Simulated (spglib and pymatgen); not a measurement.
The cell below is in an arbitrary setting: basis, origin, orientation and order of atoms are not standard.

```cif
data_Ce2Co18Si8
_chemical_formula_sum 'Ce2 Co18 Si8'
_space_group_name_H-M_alt 'P 1'
_space_group_IT_number 1
_cell_length_a 11.45852
_cell_length_b 7.91946
_cell_length_c 13.50154
_cell_angle_alpha 75.394
_cell_angle_beta 115.109
_cell_angle_gamma 43.661
loop_
_space_group_symop_operation_xyz
  'x, y, z'
loop_
_atom_site_label
_atom_site_type_symbol
_atom_site_fract_x
_atom_site_fract_y
_atom_site_fract_z
_atom_site_occupancy
Ce1 Ce 0.76982 0.85906 0.75114 1
Ce2 Ce 0.26982 0.85906 0.75114 1
Co1 Co 0.45863 0.85095 0.62065 1
Co2 Co 0.68954 0.38913 0.62065 1
Co3 Co 0.83016 0.09982 0.25114 1
Co4 Co 0.58940 0.84058 0.51038 1
Co5 Co 0.35010 0.32899 0.88163 1
Co6 Co 0.58101 0.86717 0.88163 1
Co7 Co 0.51982 0.35906 0.25114 1
Co8 Co 0.20948 0.61830 0.25114 1
Co9 Co 0.57092 0.61830 0.25114 1
Co10 Co 0.68143 0.26675 0.48205 1
Co11 Co 0.05094 0.52773 0.48205 1
Co12 Co 0.98870 0.19039 0.02023 1
Co13 Co 0.46872 0.09982 0.25114 1
Co14 Co 0.45024 0.87754 0.99190 1
Co15 Co 0.35821 0.45137 0.02023 1
Co16 Co 0.22796 0.84058 0.51038 1
Co17 Co 0.01982 0.35906 0.25114 1
Co18 Co 0.81168 0.87754 0.99190 1
Si1 Si 0.72917 0.69836 0.25114 1
Si2 Si 0.90777 0.68046 0.59044 1
Si3 Si 0.13187 0.03766 0.91184 1
Si4 Si 0.14977 0.68046 0.59044 1
Si5 Si 0.06847 0.01976 0.25114 1
Si6 Si 0.88987 0.03766 0.91184 1
Si7 Si 0.31047 0.01976 0.25114 1
Si8 Si 0.97117 0.69836 0.25114 1
```

Find the space group, the conventional cell and the occupied Wyckoff positions.

Tetragonal, point group 4/mmm, Pearson symbol tI56; the primitive cell holds 28 atoms. Sites, in one of the equivalent choices of origin:

Space group I4/mcm (No. 140); a = 7.7322 Å, b = 7.7322 Å, c = 11.4585 Å, α = 90.00°, β = 90.00°, γ = 90.00°

```
atom  site  symmetry       x       y       z
----  ----  --------  ------  ------  ------
Ce      4a       422  0.0000  0.0000  0.2500
Co     16k       m..  0.1998  0.0693  0.0000
Co     16l       ..m  0.3704  0.1296  0.1807
Co      4d      m.mm  0.0000  0.5000  0.0000
Si     16l       ..m  0.1697  0.3303  0.1210
```

The structure is the DFT-relaxed one (GGA, GGA+U or r2SCAN) of Materials Project entry mp-1193469. By spglib and pymatgen, symprec 0.01 Å.
